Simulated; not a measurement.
Worked example: self-consistent single point of Ni (Fm-3m, 1 atom in the cell) in the unnamed code.

Computed with PBE, harder PAW files (source: dft) (plane waves; the unnamed code).

The change in words: lattice scaled by 0.98; basis.ecutwfc: 420 eV → 645 eV; hamiltonian.pseudopotentials: {kind: paw} (the program's default PAW files) → {kind: paw, source: dft}. Reference geometry:
```xyz
1
Lattice="0.0000 1.7547 1.7547 1.7547 0.0000 1.7547 1.7547 1.7547 0.0000" Properties=species:S:1:pos:R:3 pbc="T T T"
Ni     0.0000     0.0000     0.0000
```
Moments meant for the start (each program seeds them in its own way; μB, in the order of the atoms Ni): 1.0.

Reference input (self-consistent single point, DFT, PBE, plane waves, PAW files): basis.ecutwfc = 420 eV; kpoints.mp_grid.grid = 16 16 16; hamiltonian.xc = pbe; hamiltonian.pseudopotentials = {kind: paw} (the program's default PAW files); magnetization.spin_polarized = true; scf.occupations.method = gaussian; scf.occupations.width = 0.1 eV. This run's input differs from it in these lines:

Input for the unnamed code:
```diff
@@ -3,5 +3,5 @@
   lattice:
-    - [0.00000000, 1.75472000, 1.75472000]
-    - [1.75472000, 0.00000000, 1.75472000]
-    - [1.75472000, 1.75472000, 0.00000000]
+    - [0.00000000, 1.71962600, 1.71962600]
+    - [1.71962600, 0.00000000, 1.71962600]
+    - [1.71962600, 1.71962600, 0.00000000]
   atoms:
@@ -9,3 +9,3 @@
 basis:
-  ecutwfc: 420.0 eV
+  ecutwfc: 645.0 eV
 kpoints:
@@ -14,3 +14,3 @@
   xc: pbe
-  pseudopotentials: { paw: { folder: ./paw }, kind: paw }
+  pseudopotentials: { kind: paw, source: dft }
 magnetization:
```

The program printed (abridged):

```
SCF iter   1: F=—  HF=-5839.503790 eV  |F-HF|=—  |Δ(HF+E_count)|=         —  Δρ=4.24e-2 (↑4.24e-2 ↓2.94e-2)  dr2=3.47e-2  dr2_m=1.01e-1  M=0.621 μB ∫|m|=0.662 μB  β_m=0.30  ethr=1.93e-4  ⟨swp⟩=1.0  Hψ=25415  notcnv=0
Mixer restart at iter 1: flushing history
all-band conjugate gradients solve this SCF's bands
preconditioner: auto → none
   [... lines left out ...]
SCF iter   7: F=—  HF=-5839.566588 eV  |F-HF|=—  |Δ(HF+E_count)|=   2.03e-7  Δρ=1.90e-5 (↑8.93e-6 ↓1.90e-5)  dr2=7.99e-9  dr2_m=1.79e-8  M=0.588 μB ∫|m|=0.672 μB  β_m=0.98  ethr=5.68e-9  ⟨swp⟩=2.1  Hψ=5577  notcnv=0  defer=27
SCF iter   8: F=-5839.566588 eV  HF=-5839.566588 eV  |F-HF|=3.72e-9  |Δ(HF+E_count)|=   1.79e-9  Δρ=3.68e-6 (↑3.65e-6 ↓3.68e-6)  dr2=3.72e-9  dr2_m=1.73e-12  M=0.588 μB ∫|m|=0.672 μB  ethr=4.44e-11  ⟨swp⟩=2.2  Hψ=12718  notcnv=0
SCF 1 converged in 8 iterations: F = -5839.566588 eV  dr2 = 3.72e-9
the search or the solves at the SCF's close seem to have found levels that the self-consistency loop had missed (the run counts 1) …
Magnetization: 0.5879 μB (9.2940 up, 8.7060 down)
Absolute magnetization: 0.6716 μB (∫|ρ↑−ρ↓|, with the PAW one-centre terms)
Spin contamination: 0.0056 ħ² per cell (⟨S²⟩ above its minimum at these occupations)
Per-site moments (μB) at R_I (Å): [(0.6237714863812944, 1.003166344706376)]
Free energy (F): -5839.566588 eV
Internal energy: -5839.559055 eV  (E = F + TS)
E sigma→0 (E₀):  -5839.562821 eV
Entropy (-TS):   -0.007533 eV (-7.533 meV/atom)
Fermi energy:    20.287778 eV
--- Forces (eV/Å), atoms counted from 1 ---
  atom   1  Ni     0.00000000     0.00000000    -0.00000000
--- Stress (GPa, compression-positive) ---
       15.638230      -0.000000       0.000000
       -0.000000      15.638230       0.000000
        0.000000      -0.000000      15.638230
  P = ⅓ Tr σ = 15.6382 GPa (156.382 kbar)
  The stress holds the Pulay correction. Without it, at fixed plane waves, as pw.x and ABINIT print it: P = 0.7675 GPa
```

The run converged in 8 iterations. Against the reference run the pressure goes from 1.40 to 15.64 GPa and the size of the net moment moves little (0.60 to 0.59 μB/atom).

The starting cell has typed, rounded lattice constants, without a prior relaxation at this level. Its lattice was rescaled by up to half a per cent. For this run, on top of that: lattice scaled by 0.98. With one magnetic atom in the cell only a parallel order is possible. The unnamed code's pressure includes its estimate of the finite-basis (Pulay) stress. Without the estimate this run gives 0.77 GPa. The cutoff lies below the one recommended for these files.
